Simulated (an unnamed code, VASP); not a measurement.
# Zr2BPNO2 (Zr2NO2 MXene under honeycomb BP, AA') in two plane-wave programs, part 2 of 2

Aim: how closely do two programs agree when they are given the same cell, functional and k mesh? Of the first pair: The structure shown is the start of the unnamed-code relaxation below; VASP solves that cell, so the two are compared at the walk's first step.

VASP 6.6.1 and the unnamed code.

So far: Starting point; the unnamed code: relaxation, PBE with D3(BJ).

## 3. VASP: single point, PBE with D3(BJ), start cell, pair 1

Level of this step: PBE with D3(BJ), zero-moment start; plane waves and PAW (O, Zr_sv, N, P, B) (VASP).

The same cell, functional, mesh and smearing now go to VASP, with its own data sets.

Lines of VASP's logs that name or quote its potential files are left out.

Contents of INCAR:

```
SYSTEM = Zr2BPNO2
PREC = Accurate
ENCUT = 520
EDIFF = 1E-06
NELM = 200
ISMEAR = -1
SIGMA = 0.05
LREAL = .FALSE.
ALGO = Normal
GGA = PE
IVDW = 12
NBANDS = 35
ISPIN = 2
MAGMOM = 0 0 0 0 -0 -0 0
LASPH = .TRUE.
LMAXMIX = 4
LORBIT = 11
LWAVE = .FALSE.
LCHARG = .FALSE.
ISIF = 2
LDIPOL = .TRUE.
IDIPOL = 3
DIPOL = 0.5 0.5 0.501
LVHAR = .TRUE.
GGA_COMPAT = .FALSE.
NELMDL = -8
KPAR = 2
```

Contents of POSCAR:

```
Zr2BPNO2
1.0
    3.2137500000      0.0000000000      0.0000000000
   -1.6068750000      2.7831890000      0.0000000000
    0.0000000000      0.0000000000     47.1746030000
O Zr N P B
2 2 1 1 1
Direct
    0.3333332734      0.6666665469      0.4144179019
    0.6666667266      0.3333334531      0.5209286658
    0.6666667266      0.3333334531      0.4407617802
    0.3333332734      0.6666665469      0.4945847875
    0.0000000000      0.0000000000      0.4676732733
    0.6666667266      0.3333334531      0.5855820981
    0.0000000000      0.0000000000      0.5855820981
```

Contents of KPOINTS:

```
Automatic mesh
0
Gamma
12 12 1
0 0 0
```

The projector-augmented-wave data sets are O, Zr_sv, N, P and B (PBE family, release 64).

On the command line:

```console
mpirun -np 2 vasp_std
```

Numbers of over 12 decimals in the logs are rounded to 6 here.

The log of the run:

```text
[banner, memory and clock lines left out]
running    2 mpi-ranks, on    1 nodes
 distrk:  each k-point on    1 cores,    2 groups
 distr:  one band on    1 cores,    1 groups

 POSCAR found type information on POSCAR O ZrN P B
 POSCAR found :  5 types and       7 ions
 LDA part: xc-table for (Slater+PW92), standard interpolation
 POSCAR, INCAR and KPOINTS ok, starting setup
 FFT: planning ... GRIDC
 FFT: planning ... GRID_SOFT
 FFT: planning ... GRID
 WAVECAR not read
 entering main loop
       N       E                     dE             d eps       ncg     rms          rms(c)
DAV:   1     0.479909545852E+03    0.47991E+03   -0.21391E+04  3212   0.109E+03
DAV:   2    -0.339683756999E+01   -0.48331E+03   -0.46606E+03  3703   0.297E+02
DAV:   3    -0.656457925053E+02   -0.62249E+02   -0.61417E+02  4005   0.103E+02
DAV:   4    -0.687723673215E+02   -0.31266E+01   -0.31148E+01  4120   0.231E+01
DAV:   5    -0.689287929959E+02   -0.15643E+00   -0.15631E+00  4080   0.367E+00
DAV:   6    -0.689318424801E+02   -0.30495E-02   -0.30489E-02  3992   0.626E-01
DAV:   7    -0.689319261316E+02   -0.83652E-04   -0.83646E-04  4040   0.913E-02
DAV:   8    -0.689319281798E+02   -0.20482E-05   -0.20482E-05  3936   0.156E-02    0.329E+01
DAV:   9    -0.600720509068E+02    0.88599E+01   -0.44819E+01  3119   0.346E+01    0.143E+01
DAV:  10    -0.597402101059E+02    0.33184E+00   -0.74887E+00  3792   0.155E+01    0.959E+00
DAV:  11    -0.593971401600E+02    0.34307E+00   -0.23350E+00  3989   0.117E+01    0.228E+00
DAV:  12    -0.593826566690E+02    0.14483E-01   -0.11491E+00  3570   0.808E+00    0.120E+00
DAV:  13    -0.592697239641E+02    0.11293E+00   -0.33844E-01  3628   0.407E+00    0.621E-01
DAV:  14    -0.592558953905E+02    0.13829E-01   -0.53837E-02  3528   0.148E+00    0.379E-01
[...]
DAV:  25    -0.592544925909E+02   -0.29964E-04   -0.18927E-06  2646   0.350E-03    0.165E-03
DAV:  26    -0.592545123031E+02   -0.19712E-04   -0.25932E-07  2270   0.291E-03    0.786E-04
DAV:  27    -0.592545352012E+02   -0.22898E-04   -0.78161E-07  2474   0.185E-03    0.653E-04
DAV:  28    -0.592545418575E+02   -0.66563E-05   -0.13590E-07  2131   0.160E-03    0.468E-04
DAV:  29    -0.592545488674E+02   -0.70099E-05   -0.29130E-07  2289   0.966E-04    0.282E-04
DAV:  30    -0.592545501825E+02   -0.13151E-05   -0.19433E-08  1888   0.465E-04    0.144E-04
DAV:  31    -0.592545515567E+02   -0.13743E-05   -0.19000E-08  1766   0.498E-04    0.155E-04
DAV:  32    -0.592545524141E+02   -0.85742E-06   -0.93858E-09  1846   0.352E-04
   1 F= -.60838844E+02 E0= -.60829010E+02  d E =-.196686E-01  mag=    -0.0000
```

From OUTCAR (step 3):

```text
ion  position               nearest neighbor table
   1  0.333  0.667  0.414-   3 2.23   3 2.23   3 2.23
   2  0.667  0.333  0.521-   4 2.23   4 2.23   4 2.23
   3  0.667  0.333  0.441-   1 2.23   1 2.23   1 2.23   5 2.25   5 2.25   5 2.25   4 3.14   4 3.14
                             4 3.14
   4  0.333  0.667  0.495-   2 2.23   2 2.23   2 2.23   5 2.25   5 2.25   5 2.25   3 3.14   3 3.14
                             3 3.14
   5  0.000  0.000  0.468-   3 2.25   3 2.25   3 2.25   4 2.25   4 2.25   4 2.25
   6  0.667  0.333  0.586-   7 1.86   7 1.86   7 1.86
   7  0.000  0.000  0.586-   6 1.86   6 1.86   6 1.86

  LATTYP: Found a hexagonal cell.
 ALAT       =     3.2137500000
 C/A-ratio  =    14.6789896538

 Subroutine GETGRP returns: Found  6 space group operations
 (whereof  6 operations were pure point group operations)

The static configuration has the point symmetry C_3v.

 Found     19 irreducible k-points:

   k-points           NKPTS =     19   k-points in BZ     NKDIM =     19   number of bands    NBANDS=     35

   dimension x,y,z NGX =    24 NGY =   24 NGZ =  360
   dimension x,y,z NGXF=    48 NGYF=   48 NGZF=  720

   ENCUT  =  520.0 eV  38.22 Ry    6.18 a.u.   5.98  5.98 87.71*2*pi/ulx,y,z

   NELECT =      49.0000    total number of electrons

 k-points in reciprocal lattice and weights: Automatic mesh
   0.00000000  0.00000000  0.00000000       0.007
   0.08333333 -0.00000000  0.00000000       0.042
   0.16666667  0.00000000  0.00000000       0.042
   0.25000000 -0.00000000  0.00000000       0.042
   0.33333333 -0.00000000  0.00000000       0.042
   0.41666667 -0.00000000  0.00000000       0.042
   0.50000000 -0.00000000  0.00000000       0.021
   0.08333333  0.08333333  0.00000000       0.042
   0.16666667  0.08333333  0.00000000       0.083
[...]
0.33333333  0.25000000  0.00000000       0.083
   0.33333333  0.33333333  0.00000000       0.014

 dipolmoment           0.000000      0.000000     -0.080753 electrons x Angstroem

 average (electrostatic) potential at core
       1 -78.2741       2 -78.5175       3 -87.5348       4 -87.6030       5 -72.9206
       6 -91.5329       7 -35.5148

 E-fermi :  -3.3338

 spin component 1
 k-point     1 :       0.0000    0.0000    0.0000
  band No.  band energies     occupation
    ...
     20      -5.7136      1.00000
     21      -5.5485      1.00000
     22      -5.5485      1.00000
     23      -4.7276      1.00000
     24      -4.7276      1.00000
     25      -2.7201      0.00000
     26      -2.7201      0.00000
     27      -2.3195      0.00000
     28      -0.5286      0.00000
     29      -0.5286      0.00000
    ...

 k-point     2 :       0.0833   -0.0000    0.0000
  band No.  band energies     occupation
    ...
     20      -5.9081      1.00000
     21      -5.6764      1.00000
     22      -5.5446      1.00000
     23      -5.2604      1.00000
     24      -4.9312      1.00000
     25      -2.8561      0.00007
     26      -2.5186      0.00000
     27      -2.2652      0.00000
     28      -0.5135      0.00000
     29      -0.4272      0.00000
    ...

 k-point     3 :       0.1667    0.0000    0.0000
  band No.  band energies     occupation
    ...
     20      -6.4894      1.00000
     21      -6.2546      1.00000
     22      -5.8992      1.00000
     23      -5.4941      1.00000
     24      -5.4009      1.00000
     25      -3.3024      0.34839
     26      -2.0370      0.00000
     27      -1.9639      0.00000
     28      -0.5399      0.00000
     29      -0.1165      0.00000
    ...

 k-point     4 :       0.2500   -0.0000    0.0000
  band No.  band energies     occupation
    ...
     21      -6.0103      1.00000
     22      -5.9389      1.00000
     23      -5.9060      1.00000
     24      -5.6678      1.00000
     25      -3.7440      0.99973
     26      -1.5229      0.00000
     27      -1.4059      0.00000
     28      -0.6563      0.00000
     29       0.2687      0.00000
     30       0.3380      0.00000
    ...

 k-point     5 :       0.3333   -0.0000    0.0000
  band No.  band energies     occupation
    ...
     21      -6.3361      1.00000
     22      -5.9750      1.00000
     23      -5.9736      1.00000
     24      -5.1954      1.00000
     25      -4.0529      1.00000
     26      -1.0452      0.00000
     27      -0.7507      0.00000
     28      -0.6797      0.00000
     29       0.1065      0.00000
     30       0.4975      0.00000
    ...

 k-point     6 :       0.4167   -0.0000    0.0000
  band No.  band energies     occupation
    ...
     21      -6.5049      1.00000
     22      -5.9829      1.00000
     23      -5.9085      1.00000
     24      -4.5810      1.00000
     25      -4.1133      1.00000
     26      -1.0623      0.00000
     27      -0.8393      0.00000
     28      -0.2489      0.00000
     29      -0.1281      0.00000
     30      -0.0162      0.00000
    ...

 Edisp (eV)   -1.58429

  Total      -1.76367    -1.76367    -3.52813     0.00000     0.00000     0.00000
  in kB      -6.69677    -6.69677   -13.39652     0.00000     0.00000     0.00000
  external pressure =       -8.93 kB  Pullay stress =        0.00 kB

  energy-cutoff  :      520.00
  volume of cell :      421.95
      direct lattice vectors                 reciprocal lattice vectors
     3.213750000  0.000000000  0.000000000     0.311162972  0.179650035  0.000000000
    -1.606875000  2.783189000  0.000000000     0.000000000  0.359300069  0.000000000
     0.000000000  0.000000000 47.174603000     0.000000000  0.000000000  0.021197847

 POSITION                                       TOTAL-FORCE (eV/Angst)
 -----------------------------------------------------------------------------------
     -0.00000      1.85546     19.55000        -0.000000      0.000000      3.167392
      1.60688      0.92773     24.57460        -0.000000      0.000000     -2.745860
      1.60688      0.92773     20.79276         0.000000      0.000000     -4.751943
     -0.00000      1.85546     23.33184        -0.000000     -0.000000      4.257161
      0.00000      0.00000     22.06230        -0.000000      0.000000      0.078115
      1.60688      0.92773     27.62460         0.000000      0.000000     -0.050743
      0.00000      0.00000     27.62460         0.000000      0.000000      0.045878
 -----------------------------------------------------------------------------------
    total drift:                               -0.000000     -0.000050      0.000171

  FREE ENERGIE OF THE ION-ELECTRON SYSTEM (eV)
  ---------------------------------------------------
  free  energy   TOTEN  =       -60.8388440558 eV

  energy  without entropy=      -60.8191754205  energy(sigma->0) =      -60.82900974

 vacuum level on the upper side and lower side of the slab         2.077         3.710

 total charge
# of ion       s       p       d       tot
------------------------------------------
    1        1.576   3.357   0.000   4.933
    2        1.575   3.373   0.000   4.947
    3        2.171   6.044   1.549   9.763
    4        2.170   6.043   1.562   9.775
    5        1.252   2.516   0.000   3.768
    6        0.994   1.607   0.000   2.601
    7        0.698   1.248   0.000   1.946
--------------------------------------------------
tot         10.435  24.188   3.111  37.734

 magnetization (x)
# of ion       s       p       d       tot
------------------------------------------
    1        0.000   0.000   0.000   0.000
    2        0.000  -0.000   0.000  -0.000
    3       -0.000  -0.000  -0.000  -0.000
    4        0.000  -0.000  -0.000  -0.000
    5        0.000   0.000   0.000   0.000
    6        0.000  -0.000   0.000  -0.000
    7        0.000   0.000   0.000   0.000
--------------------------------------------------
tot         -0.000   0.000  -0.000  -0.000

[... 1 further part left out ...]
```

This run allows spin, but its moments start at zero, where symmetry between the spins tends to hold them. Its electron count is odd, so without a moment it is a metal by construction.

## 4. Differences

Known differences besides the potentials themselves: the unnamed code cuts the interaction across the vacuum, VASP repeats the sheet with a dipole correction (LDIPOL); the cutoff is 420 eV in the unnamed code and 520 eV in VASP. Total energies have different zeros and are not compared.

Forces (eV/Å; atoms numbered as in POSCAR):

| atom | unnamed code x, y, z | VASP x, y, z |
| --- | --- | --- |
| O1 | 0.000, 0.000, 3.193 | 0.000, 0.000, 3.167 |
| O2 | 0.000, 0.000, -2.774 | 0.000, 0.000, -2.746 |
| Zr3 | 0.000, 0.000, -4.750 | 0.000, 0.000, -4.752 |
| Zr4 | 0.000, 0.000, 4.258 | 0.000, 0.000, 4.257 |
| N5 | 0.000, 0.000, 0.078 | 0.000, 0.000, 0.078 |
| P6 | 0.000, 0.000, -0.050 | 0.000, 0.000, -0.051 |
| B7 | 0.000, 0.000, 0.046 | 0.000, 0.000, 0.046 |

The forces differ by 8.4 meV/Å r.m.s., which is 0.5 % of the r.m.s. force of 1.666 eV/Å (both taken over all components). Moments aren't recorded for both runs of this pair, so they may hold unlike magnetic states. Where the cell holds vacuum, a pressure given here is an average over it and none of the material.

## 5. The unnamed code: relaxation, PBE with D3(BJ)

This run makes the geometry at which the two programs are then compared.

The structure compared here is the end of the unnamed-code relaxation.

This is the run of step 2 again, met here at its other cell.

## 6. VASP: single point, PBE with D3(BJ), relaxed cell, pair 2

The same cell, functional, mesh and smearing now go to VASP, with its own data sets.

INCAR is that of step 3.

Contents of POSCAR:

```
Zr2BPNO2
1.0
    3.2279917079      0.0000000000      0.0000000000
   -1.6139958540      2.7955228223      0.0000000000
    0.0000000000      0.0000000000     47.1746026401
O Zr N P B
2 2 1 1 1
Direct
    0.3333333333      0.6666666667      0.4174663453
    0.6666666667      0.3333333333      0.5166324910
    0.6666666667      0.3333333333      0.4383971522
    0.3333333333      0.6666666667      0.4957508810
    0.0000000000      0.0000000000      0.4670773089
    0.6666666667      0.3333333333      0.5871122122
    0.0000000000      0.0000000000      0.5870942172
```

KPOINTS is that of step 3.

On the command line:

```console
mpirun -np 2 vasp_std
```

The log of the run:

```text
[... set-up lines as in an earlier step ...]
 entering main loop
       N       E                     dE             d eps       ncg     rms          rms(c)
DAV:   1     0.491462266694E+03    0.49146E+03   -0.21132E+04  3124   0.109E+03
DAV:   2    -0.286347041115E+01   -0.49433E+03   -0.47678E+03  3786   0.299E+02
DAV:   3    -0.666797446109E+02   -0.63816E+02   -0.63072E+02  3976   0.104E+02
DAV:   4    -0.699521841589E+02   -0.32724E+01   -0.32615E+01  4101   0.236E+01
[...]
DAV:  29    -0.601788572072E+02   -0.19974E-05   -0.35851E-08  2020   0.514E-04    0.115E-04
DAV:  30    -0.601788586211E+02   -0.14139E-05   -0.16353E-08  2031   0.362E-04    0.879E-05
DAV:  31    -0.601788594921E+02   -0.87097E-06   -0.11665E-08  1994   0.266E-04
   1 F= -.61737383E+02 E0= -.61727344E+02  d E =-.200769E-01  mag=    -0.0000
```

Hardware: 2 MPI ranks of Intel Xeon Platinum 8375C at 2.90GHz (Ice Lake), shared host.

From OUTCAR (step 6):

```text
 Edisp (eV)   -1.55852

  Total       0.10348     0.10348     0.03629    -0.00000     0.00000    -0.00000
  in kB       0.38944     0.38944     0.13658    -0.00000     0.00000    -0.00000
  external pressure =        0.31 kB  Pullay stress =        0.00 kB

 POSITION                                       TOTAL-FORCE (eV/Angst)
 -----------------------------------------------------------------------------------
     -0.00000      1.86368     19.69381         0.000000     -0.000000     -0.026579
      1.61400      0.93184     24.37193        -0.000000      0.000000      0.027987
      1.61400      0.93184     20.68121        -0.000000     -0.000000      0.001841
     -0.00000      1.86368     23.38685        -0.000000     -0.000000     -0.003625
      0.00000      0.00000     22.03419        -0.000000      0.000000     -0.000037
      1.61400      0.93184     27.69679        -0.000000      0.000000      0.000137
      0.00000      0.00000     27.69594         0.000000      0.000000      0.000276
 -----------------------------------------------------------------------------------
    total drift:                               -0.000000     -0.000000      0.000131

  FREE ENERGIE OF THE ION-ELECTRON SYSTEM (eV)
  ---------------------------------------------------
  free  energy   TOTEN  =       -61.7373829127 eV

  energy  without entropy=      -61.7173060263  energy(sigma->0) =      -61.72734447

 magnetization (x)
# of ion       s       p       d       tot
------------------------------------------
    1        0.000   0.000   0.000   0.000
    2        0.000   0.000   0.000   0.000
    3       -0.000  -0.000  -0.000  -0.000
    4       -0.000  -0.000  -0.000  -0.000
    5        0.000   0.000   0.000   0.000
    6        0.000   0.000   0.000   0.000
    7        0.000   0.000   0.000   0.000
--------------------------------------------------
tot         -0.000   0.000  -0.000  -0.000

[... 1 part as in an earlier step ...]

[... 2 further parts left out ...]
[key lines of the parts left out:]
E-fermi :  -2.0948
```

## 7. Side by side

The largest component of a force difference here is 28 meV/Å. Where the cell holds vacuum, a pressure given here is an average over it and none of the material.

## 8. Outcome

```yaml
r_m_s_force_difference_single_point_pbe_with_d3_bj_start_cell_pair_1: 0.50 % of the r.m.s. force
r_m_s_force_difference_single_point_pbe_with_d3_bj_relaxed_cell_pair_2: 8.4 meV/Å
```

In words: The r.m.s. force difference is 8.4 meV/Å (single point, PBE with D3(BJ), relaxed cell, pair 2), within the 12 meV/Å picked in this series as the mark of a large difference. Such differences can come from data sets, numerical settings and the points named under the comparisons, not from the functional's error against experiment.

[Lines on the potential files, build, host, timing and source positions are cut from VASP's logs without a mark.]

[Logs are printed without paths, hosts, clocks, repeated set-up lines and the standing remarks that a program may print on its own settings, such as how far it seeks lower states.]

[Hosts, paths, dates, database ids (printed as entryN), source tags and the programs' standing remarks are cut or masked in the printed files.]

[VASP runs that did not converge can be left out without a line of their own.]
